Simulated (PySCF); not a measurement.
Gas-phase reaction: 2 SnF2 + 3 Cl ⇌ SnF4 + SnCl3

Method: PySCF energies plus ideal-gas RRHO corrections (1 bar). † marks an energy on the PBE0/def2-TZVP geometry and frequencies. Open shells (unrestricted): Cl (multiplicity 2, electronic degeneracy 6), SnCl3 (multiplicity 2); the rest are closed-shell singlets. Spin-orbit splitting is ignored; it lowers the true energy and changes the entropy of Cl. B3LYP is the form with VWN-RPA correlation. Sn: scalar-relativistic def2 core potential, no spin-orbit coupling. SnCl3: computed as isolated molecules; such fragments, hydroxides, amides, oligomers or adducts are transient or little studied in the gas. The harmonic model lacks anharmonicity and excited electronic states, which grow with temperature; levels with a mode under 35 cm⁻¹ are left out. Soft modes under 120 cm⁻¹ make the harmonic entropy rough for SnCl3.

ΔH° and ΔS° at 298 K: B3LYP/def2-TZVP† -579 kJ, -393 J/K; BLYP/def2-TZVP† -555 kJ, -393 J/K; HF/def2-TZVP† -472 kJ, -393 J/K.

### Question
With the heat capacities included, give log10 K (1 bar) at 500, 600, 1000, 1400, 1600 K from B3LYP/def2-TZVP†, BLYP/def2-TZVP†, HF/def2-TZVP†.

### Answer
```json
[
 {"T (K)": "500", "B3LYP/def2-TZVP†": "40.0", "BLYP/def2-TZVP†": "37.5", "HF/def2-TZVP†": "28.8"},
 {"T (K)": "600", "B3LYP/def2-TZVP†": "29.9", "BLYP/def2-TZVP†": "27.8", "HF/def2-TZVP†": "20.6"},
 {"T (K)": "1000", "B3LYP/def2-TZVP†": "9.9", "BLYP/def2-TZVP†": "8.6", "HF/def2-TZVP†": "4.3"},
 {"T (K)": "1400", "B3LYP/def2-TZVP†": "1.4", "BLYP/def2-TZVP†": "0.5", "HF/def2-TZVP†": "-2.6"},
 {"T (K)": "1600", "B3LYP/def2-TZVP†": "-1.3", "BLYP/def2-TZVP†": "-2.0", "HF/def2-TZVP†": "-4.8"}
]
```
